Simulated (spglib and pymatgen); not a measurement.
```cif
data_As4La4O16
_chemical_formula_sum 'La4 As4 O16'
_space_group_name_H-M_alt 'I41/amd :1'
_space_group_IT_number 141
_space_group_name_Hall 'I 4bw 2bw -1bw'
_cell_length_a 7.39599
_cell_length_b 7.39599
_cell_length_c 6.57690
_cell_angle_alpha 90.000
_cell_angle_beta 90.000
_cell_angle_gamma 90.000
loop_
_atom_site_label
_atom_site_type_symbol
_atom_site_symmetry_multiplicity
_atom_site_Wyckoff_symbol
_atom_site_fract_x
_atom_site_fract_y
_atom_site_fract_z
_atom_site_occupancy
La1 La 4 a 0.00000 0.00000 0.00000 1
As1 As 4 b 0.00000 0.00000 0.50000 1
O1 O 16 h 0.32266 0.00000 0.08569 1
```

Do the factor-group analysis of the Γ-point phonons.

Point group 4/mmm, 12 atoms in the primitive cell, 36 modes. Γ = 2A1g + A2g + 4B1g + B2g + 5Eg + A1u + 4A2u + B1u + 2B2u + 5Eu. Acoustic: A2u + Eu. IR active: 3A2u + 4Eu. Raman active: 2A1g + 4B1g + B2g + 5Eg. Silent: A2g + A1u + B1u + 2B2u. (Labels as in phonopy's character tables, standard setting.)

Coordinates from mp-772261 of the Materials Project (computed, not measured). Analysis: spglib and pymatgen, 0.01 Å.
